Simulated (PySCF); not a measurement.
Gas-phase reaction: 2 HPO₂ + H₂O₂ → 2 HPO₃ + H₂

Method: PySCF energies (xtb for GFN2) plus ideal-gas RRHO corrections (1 bar). S°(298 K) at PBE0/def2-TZVP differs from the NASA 1993 table for H₂O₂ (-8 J/mol/K); whether the harmonic model or the table's entry is off was not settled. † marks an energy on the PBE0/def2-TZVP geometry and frequencies; other levels use their own. MP2 and CCSD(T) freeze the core. All species are closed-shell singlets. B3LYP is the form with VWN-RPA correlation. No R ln 2 is added for the mirror-image form of H₂O₂. HPO₂, HPO₃: computed as isolated molecules; such fragments, hydroxides, amides, oligomers or adducts are transient or little studied in the gas. MP2 isn't extrapolated to the basis-set limit; its ΔH°(298 K) is -288.7 kJ in def2-SVP and -385.8 kJ in def2-TZVPP. CCSD(T) isn't extrapolated to the basis-set limit; its ΔH°(298 K) is -237.2 kJ in def2-SVP and -336.8 kJ in def2-TZVPP. The harmonic model lacks anharmonicity and excited electronic states, which grow with temperature; levels with a mode under 35 cm⁻¹ are left out. Internal rotation in HPO₂, H₂O₂, HPO₃ is treated as a harmonic vibration of one conformer, which makes the entropy rough. Warning, point group unlike the PBE0 one: H₂O₂ (GFN2-xTB).

ΔH° and ΔS° at 298 K: B3LYP/def2-TZVP† -328 kJ, -61 J/K; CCSD(T)/def2-TZVPP† -337 kJ, -61 J/K; GFN2-xTB -210 kJ, -58 J/K; HF/def2-TZVP† -367 kJ, -61 J/K; MP2/def2-TZVPP† -386 kJ, -61 J/K.

**Question.** With the heat capacities included, give log10 K (1 bar) at 600, 800, 1200, 1400, 1600 K from B3LYP/def2-TZVP†, CCSD(T)/def2-TZVPP†, GFN2-xTB, HF/def2-TZVP†, MP2/def2-TZVPP†.

**Answer.** 
| T (K) | B3LYP/def2-TZVP† | CCSD(T)/def2-TZVPP† | GFN2-xTB | HF/def2-TZVP† | MP2/def2-TZVPP† |
|---|---|---|---|---|---|
| 600 | 25.5 | 26.3 | 15.4 | 28.9 | 30.5 |
| 800 | 18.4 | 19.0 | 10.9 | 21.0 | 22.2 |
| 1200 | 11.5 | 11.9 | 6.6 | 13.2 | 14.0 |
| 1400 | 9.5 | 9.8 | 5.3 | 11.0 | 11.7 |
| 1600 | 8.0 | 8.3 | 4.4 | 9.3 | 9.9 |
